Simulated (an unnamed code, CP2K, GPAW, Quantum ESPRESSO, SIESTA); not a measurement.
## One structure in several programs: TaTi (P1, 2 atoms in the cell)

Self-consistent single point.

```xyz
2
Lattice="1.6329 -2.2975 0.0000 1.6329 2.2975 0.0000 0.0000 0.0000 4.6841" Properties=species:S:1:pos:R:3 pbc="T T T"
Ti     1.5917    -0.0215     2.3389
Ta     0.0412     0.0215     0.0032
```

Shared settings, as the unnamed code writes them: kpoints.mp_grid.grid = 8 8 5; scf.occupations.method = gaussian; scf.occupations.width = 0.0147 Ry. Potentials and cutoffs stand in the table.

```json
[
 {"code": "SIESTA", "model": "LDA PW92, numerical atomic orbitals DZP, PseudoDojo LDA standard norm-conserving potentials (rewritten from UPF to PSML)", "pressure (GPa)": "-10.83", "largest force (eV/Å)": "0.308", "cutoff": "grid 350 Ry"},
 {"code": "Quantum ESPRESSO", "model": "LDA (PZ), GBRV 1.5 ultrasoft (LDA) pseudopotentials", "pressure (GPa)": "-9.48", "largest force (eV/Å)": "0.302", "cutoff": "50 Ry"},
 {"code": "CP2K", "model": "LDA (Pade form), GPW, DZVP-MOLOPT-SR-GTH basis, GTH-PADE potentials (GTH_POTENTIALS)", "pressure (GPa)": "-18.10", "largest force (eV/Å)": "0.271", "cutoff": "grid 600 Ry"},
 {"code": "GPAW", "model": "LDA (Perdew-Wang 92), GPAW PAW datasets LDA (gpaw-data 1.0.1)", "pressure (GPa)": "-9.27", "largest force (eV/Å)": "0.302", "cutoff": "800 eV"},
 {"code": "unnamed code", "model": "LDA (PW92), PAW files made with PBE", "pressure (GPa)": "-9.38", "largest force (eV/Å)": "0.301", "cutoff": "default"}
]
```

On the unnamed code's run: spin-orbit coupling is off. Spin polarisation is off.

The spread over the programs that give each value: pressure within 8.83 GPa; largest force within 0.037 eV/Å.

SIESTA and CP2K use small atom-centred bases, whose incompleteness enters pressures, forces and empty levels differently from a plane-wave cutoff. The unnamed code's pressure is given at a fixed set of plane waves, as the other plane-wave codes print theirs. The same LDA comes in different parametrisations, which differ slightly. In the pressure, SIESTA (by 1.44) and CP2K (by 8.71) lie more than 1 GPa from the median of the plane-wave programs.

The starting cell comes from a database of computed structures (which also holds hypothetical and non-ambient phases and stackings), without a prior relaxation at this level. Its atoms were displaced at random from the sites of space group no. 65.

Keys are those of the unnamed code.
